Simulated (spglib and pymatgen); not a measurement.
Hf3ZnN: a form to analyse

An unreduced description of a crystal follows.

```
Hf3ZnN
1.0
    7.71190     4.07763     0.59073
    7.92581     4.51628    -5.22967
    5.82892     6.06489    11.45536
Hf N Zn
6 2 2
Direct
  0.09313   0.66305   0.08402
  0.21613   0.66305   0.66433
  0.33631   0.66305   0.34084
  0.74293   0.66305   0.34084
  0.61993   0.66305   0.76053
  0.49975   0.66305   0.08402
  0.41803   0.66305   0.71243
  0.91803   0.66305   0.71243
  0.92184   0.66305   0.45862
  0.91422   0.66305   0.96624
```

Question: Find the space group, the conventional cell and the occupied Wyckoff positions.

Answer: Orthorhombic, point group mmm, Pearson symbol oS20; the primitive cell holds 10 atoms. Sites, in one of the equivalent choices of origin:

Space group Cmcm (No. 63); a = 3.305 Å, b = 11.204 Å, c = 8.744 Å, α = 90.00°, β = 90.00°, γ = 90.00°

```tsv
atom	site	symmetry	x	y	z
Hf	8f	m..	0.0000	0.6284	0.0467
Hf	4c	m2m	0.0000	0.0481	0.7500
Zn	4c	m2m	0.0000	0.2538	0.2500
N	4a	2/m..	0.0000	0.0000	0.0000
```

The structure is the DFT-relaxed one (GGA, GGA+U or r2SCAN) of Materials Project entry mp-1014252. Analysis: spglib and pymatgen, 0.01 Å.
